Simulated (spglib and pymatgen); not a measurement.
## K$_{2}$CrAgF$_{6}$: a form to analyse

```cif
data_Ag4Cr4F24K8
_chemical_formula_sum 'K8 Cr4 Ag4 F24'
_space_group_name_H-M_alt 'Fm-3m'
_space_group_IT_number 225
_space_group_name_Hall '-F 4 2 3'
_cell_length_a 8.67058
_cell_length_b 8.67058
_cell_length_c 8.67058
_cell_angle_alpha 90.000
_cell_angle_beta 90.000
_cell_angle_gamma 90.000
loop_
_atom_site_label
_atom_site_type_symbol
_atom_site_symmetry_multiplicity
_atom_site_Wyckoff_symbol
_atom_site_fract_x
_atom_site_fract_y
_atom_site_fract_z
_atom_site_occupancy
K1 K 8 c 0.25000 0.25000 0.25000 1
Cr1 Cr 4 a 0.00000 0.00000 0.00000 1
Ag1 Ag 4 b 0.50000 0.50000 0.50000 1
F1 F 24 e 0.00000 0.00000 0.22326 1
```

### Question
Treat the ions as point charges K +1, Cr +3, Ag +1, F -1: what are the Madelung potentials and the lattice sum per formula unit?

### Answer
Ewald energy -95.14 eV per K2CrAgF6 (-9179 kJ/mol). Potentials: K (8c) -8.88 V, Cr (4a) -30.21 V, Ag (4b) -11.89 V, F (24e) 11.66 V (zero of potential: the cell average). This is the point-charge term alone, without repulsion, polarisation or covalency.

Structure: Materials Project mp-1112287, relaxed with DFT. Worked out with spglib and pymatgen to 0.01 Å.
